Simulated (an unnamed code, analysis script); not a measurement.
Entries from a set of simulations; values are calculated unless marked as measured.

**Fe2As: how near to magnetism**

It takes space group P4/nmm (No. 129, tetragonal). The conventional cell has a = 3.627 Å, b = 3.627 Å, c = 5.973 Å, α = 90.00°, β = 90.00°, γ = 90.00°. Nearest to Fe lie 4 As at 2.41 Å and 8 Fe at 2.56 to 2.68 Å. Nearest to Fe lie 5 As at 2.42 to 2.59 Å and 4 Fe at 2.68 Å. Nearest to As lie 9 Fe at 2.41 to 2.59 Å. Farther neighbours are not listed.

```xyz
6
Lattice="3.6270 0.0000 0.0000 0.0000 3.6270 0.0000 0.0000 0.0000 5.9730" Properties=species:S:1:pos:R:3 pbc="T T T"
Fe    0.0000    0.0000    0.0000
Fe    1.8135    1.8135    0.0000
Fe    0.0000    1.8135    1.9711
Fe    1.8135    0.0000    4.0019
As    0.0000    1.8135    4.3902
As    1.8135    0.0000    1.5828
```

```
method                                             : PBE, PAW set soft_2; collinear runs at fixed total moment and in a field on the spins (and 4 further levels or steps)
program                                            : the unnamed code and analysis script 1
settings of one run                                : cutoff 420 eV, 11×11×7 k-mesh, Fermi-Dirac occupations, smearing width 0.05 eV
notes                                              : The database entry behind the starting cell is an old determination (1935). The program’s warnings: seeded moment not kept.
state of the free run                              : ferromagnetic
net moment of the free run                         : 6.61 μB
energy of the free run from the state without spin : -959 meV a cell
lowest of the fixed moments tried                  : M = 6.68 μB, -959 meV
dM/dB between 0 and 300 T                          : 0.267 μB a cell per 1000 T
```

At this level the system is magnetic: the free run keeps 2.33 μB on the largest site. No other order was typed. Among the fixed moments, E(M) falls 959 meV below the state without spin and is lowest near 6.68 μB on this grid.

Measured cost of this study's runs, whether or not they are used above (unnamed code, Fe2As, 6 atoms, cutoff 420 eV), on shared hosts:

| run | level | k-mesh | hardware | runs | wall time |
| --- | --- | --- | --- | --- | --- |
| SCF | PBE, spin-polarised | 10×10×6 | 1 thread of Arm Neoverse V1 | 1 | 2.1 min |
| SCF, from a saved state | PBE, spin-polarised | 11×11×7 | 2 threads of Arm Neoverse V1 | 1 | 31 s |
| SCF | PBE | 11×11×7 | 1 thread of Arm Neoverse V1 | 2 | 19 s each |
| SCF | PBE, spin-polarised | 11×11×7 | 1 thread of Arm Neoverse V1 | 13 | 83 s to 3 min each |

Each time is that of one step. Some steps read the files of earlier runs, which need not all be listed here.

[Logs and program files are shortened in this print: banners, set-up blocks, solver, clock and traceback lines can be left out without a mark of their own.]

[Logs are printed without paths, hosts, clocks, repeated set-up lines and the standing remarks that a program may print on its own settings, such as how far it seeks lower states.]

[Hosts, paths, dates, database ids (printed as entryN), source tags and the programs' standing remarks are cut or masked in the printed files.]
